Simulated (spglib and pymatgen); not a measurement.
KEr(PO$_{3}$)$_{4}$ structure problem

KEr(PO3)4: monoclinic, a = 7.3261 Å, b = 8.3921 Å, c = 7.9191 Å, α = 90.00°, β = 91.45°, γ = 90.00°.

Q: Give the spacings of the planes (032) and (-2 3 2) and the angle between them.

A: d(032) = 2.284 Å, d(-2 3 2) = 1.951 Å, angle between normals 32.2°; both lie in the zone [0 -2 3].

Q: Compute d for (2 3 -1) and (011) and their interplanar angle.

A: d(2 3 -1) = 2.149 Å, d(011) = 5.759 Å, angle between normals 70.1°; both lie in the zone [2 -1 1].

Q: Give the spacings of the planes (3 -1 2) and (3 -1 -2) and the angle between them.

A: d(3 -1 2) = 1.996 Å, d(3 -1 -2) = 2.039 Å, angle between normals 61.3°; both lie in the zone [130].

Structure: Materials Project mp-18572, relaxed with DFT. Analysis: spglib and pymatgen, 0.01 Å.
